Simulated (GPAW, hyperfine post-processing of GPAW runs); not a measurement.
# LiZnFeO3: isotropic lines and sites in a paramagnetic 7Li spectrum

Calculated values: DFT, revPBE+U, plane-wave PAW, GPAW setups, collinear spin, scalar-relativistic (GPAW), contact and point-dipole shifts scaled to 340 K with Θ = 0 K (a pure Curie law); spin-only moments, above the ordering temperature.

```cif
data_structure
_symmetry_space_group_name_H-M 'P 1'
_symmetry_Int_Tables_number 1
_cell_length_a 6.0269
_cell_length_b 4.1972
_cell_length_c 5.2314
_cell_angle_alpha 113.650
_cell_angle_beta 106.739
_cell_angle_gamma 90.000
_cell_volume 115.07
loop_
_atom_site_label
_atom_site_type_symbol
_atom_site_fract_x
_atom_site_fract_y
_atom_site_fract_z
_atom_site_occupancy
Zn1 Zn 0.16820 0.33639 0.67279 1
Zn2 Zn 0.66820 0.33639 0.67279 1
Fe3 Fe 0.33178 0.66356 0.32712 1
Fe4 Fe 0.83178 0.66356 0.32712 1
O5 O 0.33466 0.16933 0.33865 1
O6 O 0.83466 0.16933 0.33865 1
O7 O 0.16021 0.82042 0.64084 1
O8 O 0.66021 0.82042 0.64084 1
O9 O 0.00487 0.50974 0.01949 1
O10 O 0.50487 0.50974 0.01949 1
Li11 Li 0.00028 0.00056 0.00112 1
Li12 Li 0.50028 0.00056 0.00112 1
```

7Li MAS at 9.4 T (155.6 MHz), 30 kHz, 340 K; contact and dipolar shift alone, no orbital or quadrupolar part; lines under 1.5 % of the strongest are left out. NMR lines, with heights relative to the strongest:

| position (ppm) | intensity |
| --- | --- |
| -312.3 | 4.5 |
| -119.5 | 12 |
| 73.4 | 28 |
| 266.3 | 33 |
| 459.1 | 46 |
| 652.0 | 13 |
| 844.8 | 46 |
| 1037.7 | 79 |
| 1230.6 | 100 |
| 1423.4 | 34 |
| 1616.3 | 6.4 |

Q: Find the isotropic shifts among the lines and assign them to the Li sites.

Sidebands are spaced by 193 ppm (the spinning rate over the resonance of 155.6 MHz). An isotropic line need not be the tallest: it is the area-weighted centre of its own family of sidebands, and the one that stays put when the rate is changed. Isotropic shifts: 845 ppm for atom 11 and the 1 atom equivalent to it (7 Fe through links of 89 to 92° (10) and 176° (2)), reduced anisotropy -1051 ppm.

Wall times in the study that this comes from, which may hold more runs than are used here (GPAW, SCF, LiZnFeO3, 12 atoms, k-mesh 4×5×5), all on 4 MPI ranks of Intel Xeon Platinum 8488C (Sapphire Rapids), shared host:

| level | cutoff | runs | wall time |
| --- | --- | --- | --- |
| revPBE+U, spin-polarised | 500 eV | 4 | 88 s to 2.2 min each |
| revPBE, spin-polarised | 500 eV | 1 | 96 s |
| LDA+U, spin-polarised | 500 eV | 1 | 96 s |
| revPBE+U, spin-polarised | 650 eV | 1 | 2.8 min |

[Logs are printed without paths, hosts, clocks, repeated set-up lines and the standing remarks that a program may print on its own settings, such as how far it seeks lower states.]

[Hosts, paths, dates, database ids (printed as entryN), source tags and the programs' standing remarks are cut or masked in the printed files.]
